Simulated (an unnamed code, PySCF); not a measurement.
Dissociation curve of Al2, triplet.

Computed with: UCCSDT = CCSDT on UHF/aug-cc-pVDZ, frozen core in the unnamed code; CASSCF(6,8)/aug-cc-pVDZ (unnamed code); UKS-B3LYP/6-31G* = unrestricted B3LYP/6-31G*, spherical d in PySCF 2.14.0; MRCISD+Q = FIC MRCISD+Q on CASSCF(6,8)/aug-cc-pVDZ, frozen core (unnamed code).

Energies are in eV, each relative to the lowest point of its own curve near equilibrium.

| R / Å | UCCSDT | CASSCF(6,8) | UKS-B3LYP/6-31G* | MRCISD+Q |
|---|---|---|---|---|
| 2.63 | 0.039 | 0.056 | 0.032 | 0.039 |
| 2.73 | 0.000 | 0.008 | 0.000 | 0.001 |
| 2.81 | 0.000 | 0.000 | 0.002 | 0.000 |
| 2.87 | 0.013 | 0.008 | 0.015 | 0.013 |
| 3.07 | 0.114 | 0.092 | 0.111 | 0.112 |
| 3.15 | 0.169 | 0.141 | 0.163 | 0.167 |
| 3.36 | 0.331 | 0.291 | 0.317 | 0.326 |
| 3.65 | 0.558 | 0.506 | 0.537 | 0.544 |
| 4.17 | 0.884 | 0.821 | 0.894 | 0.846 |
| 4.51 | 1.024 | 0.961 | 1.077 | 0.976 |
| 4.90 | 1.122 | — | 1.192 | — |
| 5.43 | 1.185 | — | 1.263 | — |
| 6.04 | 1.215 | — | 1.297 | — |
| 6.74 | 1.230 | — | 1.312 | — |
| 7.45 | 1.236 | — | 1.317 | — |
| 8.36 | 1.240 | — | 1.320 | — |

At the longest distance, 8.36 Å, UKS-B3LYP/6-31G* lies highest above its minimum (1.320 eV) and UCCSDT lowest (1.240 eV).

A dash means that the run gave no value there, or that the column was ended at a point which the program doubted or which failed a test of continuity chosen for this set; such a test can also cut sound points.

The scan ran from 2.15 to 8.36 Å; beyond the distances shown full CI changes its symmetry label.
